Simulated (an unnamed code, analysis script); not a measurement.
## GdSF: magnetic anisotropy by several levels

Which way do the moments of GdSF point, and how firm is the answer?

Program: the unnamed code. Level of theory: LDA with U = 6 eV on Gd f (ortho-atomic projectors), PAW set soft_1 (files made for PBE). Results are calculated unless marked as measured.

## 1. The starting structure

The structure is tetragonal, space group P4/nmm (No. 129). Conventional cell: a = 3.830 Å, b = 3.830 Å, c = 6.853 Å, α = 90.00°, β = 90.00°, γ = 90.00°. Nearest to Gd lie 4 F at 2.48 Å and 5 S at 2.84 to 2.85 Å. Nearest to S lie 5 Gd at 2.84 to 2.85 Å. F has 4 Gd at 2.48 Å nearest. Farther neighbours and most contacts between anions are not listed.

The cell of this run holds 6 atoms, 2 of them with a starting moment; values «a cell» refer to the cell of the run in question.

## 2. The collinear state

First a free collinear run, to see which state the typed moments lead to.

input.yaml reads:

```yaml
crystal:
  lattice:
    - [3.8297, 0.0, 0.0]
    - [0.0, 3.8297, 0.0]
    - [0.0, 0.0, 6.8529]
  atoms:
    - { symbol: Gd, position: [0.5, 0.0, 0.2295], spin: 7.0 }
    - { symbol: Gd, position: [0.0, 0.5, 0.7705], spin: 7.0 }
    - { symbol: S, position: [0.5, 0.0, 0.645] }
    - { symbol: S, position: [0.0, 0.5, 0.355] }
    - { symbol: F, position: [0.0, 0.0, 0.0] }
    - { symbol: F, position: [0.5, 0.5, 0.0] }
magnetization:
  spin_polarized: true
kpoints:
  mp_grid: { grid: [5, 5, 3] }
hamiltonian:
  xc: lda
  hubbard:
    projectors: ortho-atomic
    sites: [{ species: Gd, l: f, u_eff: 6.0 }]
  pseudopotentials: { kind: paw, paw: { folder: soft_1 }, xc_functional: pbe }
scf:
  occupations: { method: fermi_dirac, width: 0.05 }
  max_iter: 120
  convergence: { dr2_threshold: 1.0e-08 }
```

On the command line:

```bash
$ dft run input.yaml --threads 4 --pin off --max-ram 8192MiB --backend cpu --events-out ev --progress --plain --runs-dir out
```

Numbers of over 12 decimals in the logs are rounded to 6 here.

The program printed:

```text
Engine: dft, x86_64-unknown-linux-gnu
Pseudopotentials: kind: paw
Pseudopotential: Gd, paw, valence charge 18, recommended cutoff 420 eV (normal), soft_1/Gd.paw
Pseudopotential: S, paw, valence charge 6, recommended cutoff 420 eV (normal), soft_1/S.paw
Pseudopotential: F, paw, valence charge 7, recommended cutoff 420 eV (normal), soft_1/F.paw
Functional definition: SPW92
  exchange = slater_x
  correlation = pw_c
Crystal: 6 atoms, lattice volume = 100.509 Å³
Basis set: ecut = 420 eV, 1951 PW (Γ)
Bands: 46, of which v1, the nominal top of the filled ones, is band 31 counted from 1 (30 counted from 0)
Symmetry: 16 space group operations
Space group: P4/nmm (ITA 129), of the structure as read, at distance tolerance 4.6e-5 Å
Magnetic group: BNS 129.411 (UNI 1071), of the structure as read, at distance tolerance 4.6e-5 Å
k-points: 12 of 75
Non-local potential: Gd, projectors of the file, l = 0: 3, l = 1: 2, l = 2: 2, l = 3: 3
Non-local potential: S, projectors of the file, l = 0: 2, l = 1: 2, l = 2: 1
Non-local potential: F, projectors of the file, l = 0: 2, l = 1: 2, l = 2: 1
PAW form: soft (Blöchl's): semilocal exchange-correlation on the pseudo side does not see the compensation charge
PAW frozen core: Gd, regenerated for the run's functional, and the local potential with it (the file was generated under x = pbe(κ = 0.804, μ = 0.219515), c = pbe(β = 0.066725))
PAW frozen core: S, regenerated for the run's functional, and the local potential with it (the file was generated under x = pbe(κ = 0.804, μ = 0.219515), c = pbe(β = 0.066725))
PAW frozen core: F, regenerated for the run's functional, and the local potential with it (the file was generated under x = pbe(κ = 0.804, μ = 0.219515), c = pbe(β = 0.066725))
PAW one-centre angular grid: Gd, 590 points (default); XC on 64 Gauss nodes
PAW one-centre angular grid: S, 110 points (default); XC on 64 Gauss nodes
PAW one-centre angular grid: F, 110 points (default); XC on 64 Gauss nodes
Initial density: superposition of atomic densities (chi_scale 0.1, normalization cell, long waves kept (reshape's long-wave potential 0.88 eV rms))
Starting moments: Σ|m| = 14 μB on 2 of 6 sites
Initial wavefunctions: pseudopotential atomic-orbital guess
Functional: x = slater, c = lda
SCF iter   1: F=—  HF=-21626.698329 eV  |F-HF|=—  |Δ(HF+E_count)|=         —  Δρ=2.48e-1 (↑2.48e-1 ↓2.41e-1)  dr2=4.22e2  dr2_m=1.34e-1  M=13.843 μB ∫|m|=14.014 μB  β_m=0.30  ethr=3.10e-3  ⟨swp⟩=7.9  Hψ=5181  notcnv=0
Mixer restart at iter 1: flushing history
preconditioner: auto → Kerker (q_TF=auto, 2.517 Å⁻¹)  [metal: Δε(μ)=0.005 eV  Ē_g=12.955 eV  σ=0.050 eV  W_gap=0.02  n_scr=36 (ndim 8)  ℏωp=28.2 eV  f_vac=0.000  D(μ)=8.15/eV (n_scr^D=108)]
spin=Collinear: Kerker preconditioning applied to the charge; magnetization (m = ρ↑ − ρ↓) channel mixes plain (no charge-response kernel on spin).
SCF iter   2: F=—  HF=-21595.470701 eV  |F-HF|=—  |Δ(HF+E_count)|=    3.12e1  Δρ=6.11e-2 (↑5.56e-2 ↓6.11e-2)  dr2=1.66e1  dr2_m=6.33e-1  M=14.000 μB ∫|m|=14.024 μB  β_m=0.29  ethr=3.10e-3  ⟨swp⟩=5.6  Hψ=3898  notcnv=0  defer=22
preconditioner: auto → Resta (q_TF=auto, 2.517 Å⁻¹)  ε∞=5.6  [insulator: Δε(μ)=1.100 eV  Ē_g=13.158 eV  σ=0.050 eV  W_gap=1.00  n_scr=36 (ndim 8)  ℏωp=28.2 eV  f_vac=0.000  D(μ)=0.00/eV (n_scr^D=0)  ε∞_Penn≈5.6]
spin=Collinear: Resta preconditioning applied to the charge; magnetization (m = ρ↑ − ρ↓) channel mixes plain (no charge-response kernel on spin).
SCF iter   3: F=—  HF=-21594.215052 eV  |F-HF|=—  |Δ(HF+E_count)|=    1.26e0  Δρ=3.72e-2 (↑3.30e-2 ↓3.72e-2)  dr2=8.71e0  dr2_m=4.23e-1  M=14.000 μB ∫|m|=14.066 μB  β_m=0.54  ethr=3.10e-3  ⟨swp⟩=4.0  Hψ=2661  notcnv=0  defer=42
SCF iter   4: F=—  HF=-21593.848890 eV  |F-HF|=—  |Δ(HF+E_count)|=   3.66e-1  Δρ=1.59e-2 (↑1.59e-2 ↓1.55e-2)  dr2=1.80e0  dr2_m=8.20e-3  M=14.000 μB ∫|m|=14.261 μB  β_m=0.61  ethr=3.10e-3  ⟨swp⟩=4.8  Hψ=2947  notcnv=0  defer=44
SCF iter   5: F=—  HF=-21593.535730 eV  |F-HF|=—  |Δ(HF+E_count)|=   3.13e-1  Δρ=7.83e-3 (↑7.83e-3 ↓7.54e-3)  dr2=5.51e-1  dr2_m=1.46e-3  M=14.000 μB ∫|m|=14.297 μB  β_m=0.72  ethr=2.90e-3  ⟨swp⟩=3.0  Hψ=1674  notcnv=0  defer=100
SCF iter   6: F=—  HF=-21593.391188 eV  |F-HF|=—  |Δ(HF+E_count)|=   1.45e-1  Δρ=4.91e-3 (↑4.72e-3 ↓4.91e-3)  dr2=1.68e-1  dr2_m=3.79e-3  M=14.000 μB ∫|m|=14.306 μB  β_m=0.82  ethr=8.89e-4  ⟨swp⟩=4.0  Hψ=1973  notcnv=0  defer=100
SCF iter   7: F=—  HF=-21593.367288 eV  |F-HF|=—  |Δ(HF+E_count)|=   2.39e-2  Δρ=2.55e-3 (↑2.54e-3 ↓2.55e-3)  dr2=5.56e-2  dr2_m=9.85e-5  M=14.000 μB ∫|m|=14.302 μB  β_m=0.86  ethr=2.70e-4  ⟨swp⟩=3.2  Hψ=1724  notcnv=0  defer=100
SCF iter   8: F=—  HF=-21593.353394 eV  |F-HF|=—  |Δ(HF+E_count)|=   1.39e-2  Δρ=1.13e-3 (↑1.12e-3 ↓1.13e-3)  dr2=1.01e-2  dr2_m=2.98e-5  M=14.000 μB ∫|m|=14.303 μB  β_m=0.93  ethr=8.97e-5  ⟨swp⟩=3.0  Hψ=1628  notcnv=0  defer=100
SCF iter   9: F=—  HF=-21593.350912 eV  |F-HF|=—  |Δ(HF+E_count)|=   2.48e-3  Δρ=5.22e-4 (↑4.99e-4 ↓5.22e-4)  dr2=1.91e-3  dr2_m=7.90e-6  M=14.000 μB ∫|m|=14.302 μB  β_m=0.97  ethr=1.63e-5  ⟨swp⟩=2.2  Hψ=1523  notcnv=0  defer=100
SCF iter  10: F=—  HF=-21593.350365 eV  |F-HF|=—  |Δ(HF+E_count)|=   5.47e-4  Δρ=4.06e-5 (↑4.06e-5 ↓2.51e-5)  dr2=3.16e-6  dr2_m=1.44e-7  M=14.000 μB ∫|m|=14.301 μB  β_m=0.98  ethr=3.07e-6  ⟨swp⟩=2.4  Hψ=1798  notcnv=0  defer=99
SCF iter  11: F=—  HF=-21593.350365 eV  |F-HF|=—  |Δ(HF+E_count)|=   5.10e-7  Δρ=1.36e-5 (↑1.36e-5 ↓9.29e-6)  dr2=3.35e-7  dr2_m=1.50e-8  M=14.000 μB ∫|m|=14.301 μB  β_m=0.99  ethr=5.10e-9  ⟨swp⟩=2.9  Hψ=2167  notcnv=0  defer=99
SCF iter  12: F=—  HF=-21593.350365 eV  |F-HF|=—  |Δ(HF+E_count)|=   1.99e-8  Δρ=4.82e-6 (↑4.07e-6 ↓4.82e-6)  dr2=4.46e-8  dr2_m=5.49e-10  M=14.000 μB ∫|m|=14.301 μB  β_m=0.92  ethr=5.41e-10  ⟨swp⟩=2.0  Hψ=1766  notcnv=0  defer=99
SCF iter  13: F=-21593.350365 eV  HF=-21593.350365 eV  |F-HF|=2.26e-9  |Δ(HF+E_count)|=   1.27e-8  Δρ=9.14e-7 (↑9.14e-7 ↓4.80e-7)  dr2=1.58e-9  dr2_m=1.32e-10  M=14.000 μB ∫|m|=14.301 μB  ethr=1.61e-11  ⟨swp⟩=11.6  Hψ=6102  notcnv=0
SCF 1 converged in 13 iterations: F = -21593.350365 eV  dr2 = 1.58e-9
  greatest PAW one-centre occupation: 0.997 electrons in one spin orbital (limit 2), on the Gd atom at site 1 (counted from 0), in its partial waves of l = 0
SCF converged after 13 iterations
Magnetization: 14.0000 μB (38.0000 up, 24.0000 down)
Absolute magnetization: 14.3013 μB (∫|ρ↑−ρ↓|, with the PAW one-centre terms)
Spin contamination: 0.0177 ħ² per cell (⟨S²⟩ above its minimum at these occupations)
Per-site moments (μB) at R_I (Å): [(6.921089, 1.022148), (6.921089, 1.022148), (-0.055426, 1.172035), (-0.055426, 1.172035), (-0.00970424, 1.022148), (-0.00970424, 1.022148)]
Free energy (F): -21593.350365 eV
Harris-Foulkes:  -21593.350365 eV  (|F-HF|=2.26e-9)
Internal energy: -21593.350358 eV  (E = F + TS)
E sigma→0 (E₀):  -21593.350362 eV
Entropy (-TS):   -0.000008 eV (-0.001 meV/atom)
Fermi energy:    11.270585 eV
--- Per-component energies (eV) ---
  E_band       = -85.539524
  E_kinetic    = 1318.720924
  E_local      = -5827.662929  (includes V_loc(G=0)·N_el)
  E_nonlocal   = 1161.505567
  E_hartree    = 2362.463578
  E_xc         = -759.507456
  E_vxc        = -799.095810  (∫ρ·V_xc dr)
  E_hubbard    = 0.369759  (on-site DFT+U / exact-exchange correction)
  E_vhub       = -41.540865  (the Hubbard potential's part of the band-sum identity)
  E_paw        = -14145.286391  (= ΣΔE_a)
  E_vpaw       = -622.397135  (= ΣTr[D̂ρ^β])
  E_aug_tail   = 0.001416  (compensation charges beyond the density's cutoff)
  E_ewald      = -5707.048093
  E_core_change = 3.093266  (= ΣΔE_core)
  E_smearing   = -0.000008  (= −TS)
  E_closure    = -0.000000  (closes the sum)
  Σ components = -21593.350365   (vs F -21593.350365, Δ=0.00e0)
Occupation matrices written to <dir>
```

Wall time 9.6 s (4 threads of Intel Xeon Platinum 8488C (Sapphire Rapids), shared host); peak memory 0.57 GiB; 13 s of CPU time.

Spin moment in the atom's sphere by atom:

```csv
atom,spin moment in the atom's sphere (μB)
Gd1,6.92
Gd2,6.92
S3,-0.06
S4,-0.06
F5,-0.01
F6,-0.01
```

Tables count atoms from 1; parts of the log count from 0.

The run ends ferromagnetic, with a net moment of 14 μB a cell. Only this order was typed.

The folder named start holds the saved collinear state.

## 3. Moments along [001], mesh 4×4×2

Spin–orbit coupling ties the moments to the lattice. One self-consistent run is made for each direction, alike in all else, and the energies are subtracted.

input.yaml reads:

```yaml
crystal:
  lattice:
    - [3.8297, 0.0, 0.0]
    - [0.0, 3.8297, 0.0]
    - [0.0, 0.0, 6.8529]
  atoms:
    - { symbol: Gd, position: [0.5, 0.0, 0.2295], spin: 6.92, spin_axis: [0.0, 0.0, 1.0] }
    - { symbol: Gd, position: [0.0, 0.5, 0.7705], spin: 6.92, spin_axis: [0.0, 0.0, 1.0] }
    - { symbol: S, position: [0.5, 0.0, 0.645] }
    - { symbol: S, position: [0.0, 0.5, 0.355] }
    - { symbol: F, position: [0.0, 0.0, 0.0] }
    - { symbol: F, position: [0.5, 0.5, 0.0] }
kpoints:
  mp_grid: { grid: [4, 4, 2] }
hamiltonian:
  xc: lda
  hubbard:
    projectors: ortho-atomic
    sites: [{ species: Gd, l: f, u_eff: 6.0 }]
  pseudopotentials: { kind: paw_fr, paw: { folder: soft_1 }, xc_functional: pbe }
scf:
  occupations: { method: fermi_dirac, width: 0.05 }
  max_iter: 120
  convergence: { dr2_threshold: 1.0e-08 }
basis:
  ecutwfc: 420.0
magnetization:
  noncollinear: true
  spin_orbit: true
output:
  hubbard: { sites: [{ species: Gd, l: f }] }
```

On the command line:

```bash
$ dft run input.yaml --threads 1 --pin off --max-ram 2048MiB --backend cpu --events-out ev --progress --plain --runs-dir out
```

The program printed:

```text
band count auto-derived: 86, from the close of a first SCF at 76 (N_el = 62.0; filled up to band 62; 76 by the electrons, moments and atoms)
[...]
Crystal: 6 atoms, lattice volume = 100.509 Å³
Basis set: ecut = 420 eV, 1951 PW (Γ)
Bands: 76, of which v1, the nominal top of the filled ones, is band 62 counted from 1 (61 counted from 0)
Symmetry: 8 space group operations + 8 with time reversal
[...]
k-points: 12 of 32
Projection manifold: j_resolved (fully-relativistic pseudo-atomic orbitals)
[...]
Starting moments: Σ|m| = 13.84 μB on 2 of 6 sites
[...]
SCF iter   1: F=—  HF=-21655.560760 eV  |F-HF|=—  |Δ(HF+E_count)|=         —  Δρ=8.99e-1  dr2=1.15e3  dr2_m=1.85e1  ethr=3.10e-3  |M|=4.71e0 ∫|m|=5.01e0 μB  |m|>n=0.0e0 m-floor=0.0e0 τ_xc=0.0e0  β_m=0.30  ⟨swp⟩=7.5  Hψ=4873  notcnv=0
[...]
spin=Noncollinear: Kerker preconditioning applied to the charge; magnetization (m_x, m_y, m_z) channels mix plain (no charge-response kernel on spin).
SCF iter   2: F=—  HF=-21685.915556 eV  |F-HF|=—  |Δ(HF+E_count)|=    3.04e1  Δρ=9.64e-1  dr2=8.84e2  dr2_m=1.69e1  ethr=3.10e-3  |M|=4.19e0 ∫|m|=4.32e0 μB  |m|>n=0.0e0 m-floor=0.0e0 τ_xc=2.4e-19  β_m=0.30  ⟨swp⟩=18.2  Hψ=9658  notcnv=0  defer=36
[...]
SCF iter   5: F=—  HF=-21605.176770 eV  |F-HF|=—  |Δ(HF+E_count)|=    7.39e0  Δρ=4.98e-2  dr2=5.17e0  dr2_m=8.92e-3  ethr=3.10e-3  |M|=1.39e1 ∫|m|=1.42e1 μB  |m|>n=0.0e0 m-floor=0.0e0 τ_xc=2.0e-19  β_m=0.30  ⟨swp⟩=6.2  Hψ=2596  notcnv=0  defer=59
[...]
spin-set hold released at iteration 5 (site moments contracting): the magnetisation degrees of freedom join the quasi-Newton model from the next iteration; the mixer history was flushed
SCF iter   6: F=—  HF=-21609.315633 eV  |F-HF|=—  |Δ(HF+E_count)|=    4.14e0  Δρ=2.46e-2  dr2=3.04e0  dr2_m=3.46e-3  ethr=3.10e-3  |M|=1.39e1 ∫|m|=1.42e1 μB  |m|>n=0.0e0 m-floor=0.0e0 τ_xc=1.8e-19  β_m=0.64  ⟨swp⟩=4.0  Hψ=1754  notcnv=0  defer=58
[...]
SCF iter  16: F=-21612.843865 eV  HF=-21612.843865 eV  |F-HF|=1.67e-9  |Δ(HF+E_count)|=   2.49e-8  Δρ=1.68e-6  dr2=2.57e-9  dr2_m=6.09e-10  ethr=1.61e-11  |M|=1.39e1 ∫|m|=1.42e1 μB  |m|>n=0.0e0 m-floor=0.0e0 τ_xc=1.5e-19  ⟨swp⟩=28.2  Hψ=8474  notcnv=0
SCF 1, on 76 bands, converged in 16 iterations: F = -21612.843865 eV; the run's SCF on all bands comes behind
[...]
The result of the SCF on 76 bands, without forces or a stress, told ahead of the SCF on all bands, whose result is the run's:
SCF converged after 16 iterations
Magnetization: |M| = 13.8888 μB,  M = (-0.0000, -0.0000, +13.8888) μB
Absolute magnetization: 14.1871 μB (∫|m|, with the PAW one-centre terms)
  site 0: m = (+0.0000, +0.0000, +6.8637) μB, |m| = 6.8637 μB  (R = 1.02 Å)
  site 1: m = (+0.0000, +0.0000, +6.8637) μB, |m| = 6.8637 μB  (R = 1.02 Å)
  site 2: m = (+0.0000, +0.0000, -0.0546) μB, |m| = 0.0546 μB  (R = 1.17 Å)
  site 3: m = (+0.0000, +0.0000, -0.0546) μB, |m| = 0.0546 μB  (R = 1.17 Å)
  site 4: m = (+0.0000, -0.0000, -0.0097) μB, |m| = 0.0097 μB  (R = 1.02 Å)
  site 5: m = (+0.0000, -0.0000, -0.0097) μB, |m| = 0.0097 μB  (R = 1.02 Å)
Free energy (F): -21612.843865 eV
[...]
Internal energy: -21612.843844 eV  (E = F + TS)
E sigma→0 (E₀):  -21612.843855 eV
Entropy (-TS):   -0.000021 eV (-0.004 meV/atom)
Fermi energy:    11.285314 eV
[...]
--- Hubbard shell moments (per corrected site; Tr N, ν in electrons; μ in μ_B) ---
  shell 0: Tr N=7.0467  μ_S=(-0.0000, -0.0000, +6.8876)  μ_L=(-0.0000, +0.0000, +0.0280)  μ=(-0.0000, +0.0000, +6.9156)  ν=0.2237 along (-0.000, +0.000, +1.000)
  shell 1: Tr N=7.0467  μ_S=(+0.0000, -0.0000, +6.8876)  μ_L=(+0.0000, -0.0000, +0.0280)  μ=(+0.0000, -0.0000, +6.9156)  ν=0.2237 along (+0.000, +0.000, +1.000)
--- Band table (eV; the first three rows and the last of 12) ---
  k-point 0: bands = [... 58 lower, 10.7041, 10.7934, 10.8109, 10.9029, 11.6431, 12.0794, 13.4659, 13.7051, ... 10 higher]
  k-point 1: bands = [... 58 lower, 10.5968, 10.7111, 10.7299, 10.8405, 12.2099, 12.7408, 12.7680, 12.9125, ... 10 higher]
  k-point 2: bands = [... 58 lower, 9.8535, 9.8863, 10.4907, 10.5142, 13.3293, 13.6027, 13.8706, 14.0353, ... 10 higher]
  k-point 11: bands = [... 58 lower, 9.6304, 9.6304, 9.7547, 9.7547, 14.1732, 14.1732, 14.3222, 14.3222, ... 10 higher]
Bands: 86, of which v1, the nominal top of the filled ones, is band 62 counted from 1 (61 counted from 0)
Projection manifold: j_resolved (fully-relativistic pseudo-atomic orbitals)
[...]
Starting moments: Σ|m| = 13.84 μB on 2 of 6 sites; this step starts from the density that it was given
iter 1 solved again at ethr=1.06e-7 eV; its pass at ethr=3.10e-3 eV (dr2=6.54e-5 eV) is discarded
SCF iter   1: F=—  HF=-21612.843864 eV  |F-HF|=—  |Δ(HF+E_count)|=         —  Δρ=1.51e-6  dr2=2.00e-9  dr2_m=6.68e-10  ethr=1.06e-7  |M|=1.39e1 ∫|m|=1.42e1 μB  |m|>n=0.0e0 m-floor=0.0e0 τ_xc=1.5e-19  β_m=0.30  ⟨swp⟩=4.7  Hψ=8627  notcnv=0
eigensolver tolerance schedule: the retry pair's looser diagonalisation over-reported the residual by 32787.42 of it (diagonalisation noise at an unbounded share of the residual, at the tolerance the schedule requests for it); recorded, not acted on — ethr = c·dr2/N_el stays at c = 1.0e-1
[...]
spin=Noncollinear: Resta preconditioning applied to the charge; magnetization (m_x, m_y, m_z) channels mix plain (no charge-response kernel on spin).
SCF iter   2: F=—  HF=-21612.843865 eV  |F-HF|=—  |Δ(HF+E_count)|=   9.90e-7  Δρ=1.17e-6  dr2=1.41e-9  dr2_m=4.79e-10  ethr=3.22e-12  |M|=1.39e1 ∫|m|=1.42e1 μB  |m|>n=0.0e0 m-floor=0.0e0 τ_xc=1.5e-19  β_m=0.65  ⟨swp⟩=10.2  Hψ=5247  notcnv=0
SCF iter   3: F=-21612.843865 eV  HF=-21612.843865 eV  |F-HF|=1.32e-9  |Δ(HF+E_count)|=   2.44e-9  Δρ=7.72e-7  dr2=3.24e-10  dr2_m=2.79e-10  ethr=2.28e-12  |M|=1.39e1 ∫|m|=1.42e1 μB  |m|>n=0.0e0 m-floor=0.0e0 τ_xc=1.5e-19  ⟨swp⟩=1.2  Hψ=3084  notcnv=0
SCF 2 converged in 3 iterations: F = -21612.843865 eV  dr2 = 3.24e-10
SCF converged after 19 iterations (16 of them on 76 bands)
Magnetization: |M| = 13.8888 μB,  M = (-0.0000, -0.0000, +13.8888) μB
Absolute magnetization: 14.1871 μB (∫|m|, with the PAW one-centre terms)
  site 0: m = (-0.0000, -0.0000, +6.8637) μB, |m| = 6.8637 μB  (R = 1.02 Å)
  site 1: m = (-0.0000, -0.0000, +6.8637) μB, |m| = 6.8637 μB  (R = 1.02 Å)
  site 2: m = (-0.0000, +0.0000, -0.0546) μB, |m| = 0.0546 μB  (R = 1.17 Å)
  site 3: m = (+0.0000, -0.0000, -0.0546) μB, |m| = 0.0546 μB  (R = 1.17 Å)
  site 4: m = (-0.0000, -0.0000, -0.0097) μB, |m| = 0.0097 μB  (R = 1.02 Å)
  site 5: m = (+0.0000, -0.0000, -0.0097) μB, |m| = 0.0097 μB  (R = 1.02 Å)
Free energy (F): -21612.843865 eV
[...]
Internal energy: -21612.843844 eV  (E = F + TS)
E sigma→0 (E₀):  -21612.843855 eV
Entropy (-TS):   -0.000021 eV (-0.004 meV/atom)
Fermi energy:    11.285319 eV
[...]
--- Hubbard shell moments (per corrected site; Tr N, ν in electrons; μ in μ_B) ---
  shell 0: Tr N=7.0467  μ_S=(-0.0000, +0.0000, +6.8876)  μ_L=(-0.0000, -0.0000, +0.0280)  μ=(-0.0000, -0.0000, +6.9156)  ν=0.2237 along (-0.000, -0.000, +1.000)
  shell 1: Tr N=7.0467  μ_S=(+0.0000, +0.0000, +6.8876)  μ_L=(+0.0000, +0.0000, +0.0280)  μ=(+0.0000, +0.0000, +6.9156)  ν=0.2237 along (+0.000, -0.000, +1.000)
--- Band table (eV; the first three rows and the last of 12) ---
  k-point 0: bands = [... 58 lower, 10.7041, 10.7935, 10.8109, 10.9029, 11.6431, 12.0794, 13.4659, 13.7051, ... 20 higher]
  k-point 1: bands = [... 58 lower, 10.5968, 10.7111, 10.7299, 10.8405, 12.2099, 12.7408, 12.7680, 12.9125, ... 20 higher]
  k-point 2: bands = [... 58 lower, 9.8535, 9.8863, 10.4907, 10.5142, 13.3293, 13.6027, 13.8706, 14.0353, ... 20 higher]
  k-point 11: bands = [... 58 lower, 9.6304, 9.6304, 9.7547, 9.7547, 14.1732, 14.1732, 14.3222, 14.3222, ... 20 higher]
Occupation matrices written to <dir>
--- Occupation matrices: 2 shells (run DFT+U table (ortho-atomic); ε = 2.74e-3) ---
  Gd0 f_4F: site group C4v (4mm)
  Gd0 f_4F spinor Tr n = 7.0467  λ = 0.004 0.004 0.008 0.008 0.010 0.010 0.010 0.999 0.999 0.999 0.999 0.999 0.999 0.999  [2× xz2 0.32 E1/2(0.50) | 5× xyz 0.20 E3/2(0.60) | 7× x(x2-3y2) 0.14 E3/2(0.57)]
  Gd1 f_4F: site group C4v (4mm)
[...]
Tr n, λ and their labels are of the run-group-symmetrised matrices; stabiliser: 16 of 32 elements of G0×{1,Θ} (closed), max defect 3.7e-15 at τ = 5.8e-4
```

The job ended after 92 s (1 thread; peak memory 0.81 GiB).

It ends ferromagnetic, with 6.86 μB on the largest site. The orbital moment of Gd no. 1 has a size of 0.028 μB.

Orbital moment of the d or f shell by atom:

```csv
atom,x (μB),y (μB),z (μB),size
Gd1,0.0000,0.0000,0.0280,0.0280
Gd2,0.0000,0.0000,0.0280,0.0280
```

(Continued in part 2 of 2.)

[Logs and program files are shortened in this print: banners, set-up blocks, solver, clock and traceback lines can be left out without a mark of their own.]

[Logs are printed without paths, hosts, clocks, repeated set-up lines and the standing remarks that a program may print on its own settings, such as how far it seeks lower states.]

[Hosts, paths, dates, database ids (printed as entryN), source tags and the programs' standing remarks are cut or masked in the printed files.]
